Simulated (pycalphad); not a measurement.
CALPHAD calculation (pycalphad, COST 507 light-alloy database (1999)), 1 atm. The database dates from 1999; later assessments differ in places, in temperatures and in the compounds included. Phase fractions are per mole of atoms.

**Question.** Give the equilibrium state of Al-3.999Zn-37.01Sn (wt.%) at 875 K.

**Answer.** liquid, fraction 0.982, with 4.0 Zn, 37.5 Sn wt.%; fcc, fraction 0.018, with 1.7 Zn, 0.76 Sn wt.%.

**Question.** Give the equilibrium state of Al-3.999Zn-37.01Sn (wt.%) at 400 K.

**Answer.** 
```
T = 400.00 K, P = 101325 Pa, N = 1 mol of atoms
G = -13026 J/mol, H = 2907 J/mol, S = 39.83 J/(mol K)  (SER reference)
chemical potentials (J/mol): Al -11788, Zn -17062, Sn -20924
phase             fraction      x(Al)      x(Zn)      x(Sn)
FCC_A1              0.8766     0.9743     0.0257   2.07e-06
BCT_A5              0.1225     0.0022     0.0038     0.9939
HCP_ZN              0.0009     0.0020     0.9979   8.84e-05
```

FCC_A1 is fcc; HCP_ZN is hcp (Zn); BCT_A5 is bct (Sn).
